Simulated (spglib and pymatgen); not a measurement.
```xyz
9
Lattice="7.2630 0.0000 0.0000 -3.6315 6.2899 0.0000 0.0000 0.0000 4.4244" Properties=species:S:1:pos:R:3 pbc="T T T"
Y     -2.0863     3.6135     2.2122
Y      4.1725     0.0000     2.2122
Y      1.5452     2.6764     2.2122
Mg    -0.8847     1.5324     0.0000
Mg     1.7695     0.0000     0.0000
Mg     2.7467     4.7575     0.0000
Ga     0.0000     4.1933     0.0000
Ga     3.6315     2.0966     0.0000
Ga     0.0000     0.0000     2.2122
```

**Question.** Reduce this cell to its standard setting and name the space group.

**Answer.** Hexagonal, point group -6m2, Pearson symbol hP9; the primitive cell holds 9 atoms. Sites, in one of the equivalent choices of origin:

Space group P-62m (No. 189); a = b = 7.2630 Å, c = 4.4244 Å, α = β = 90.00°, γ = 120.00°

```
atom  site  symmetry       x       y       z
----  ----  --------  ------  ------  ------
Y       3g       m2m  0.4255  0.4255  0.5000
Mg      3f       m2m  0.0000  0.2436  0.0000
Ga      2c      -6..  0.3333  0.6667  0.0000
Ga      1b      -62m  0.0000  0.0000  0.5000
```

Coordinates from mp-5590 of the Materials Project (computed, not measured). Worked out with spglib and pymatgen to 0.01 Å.
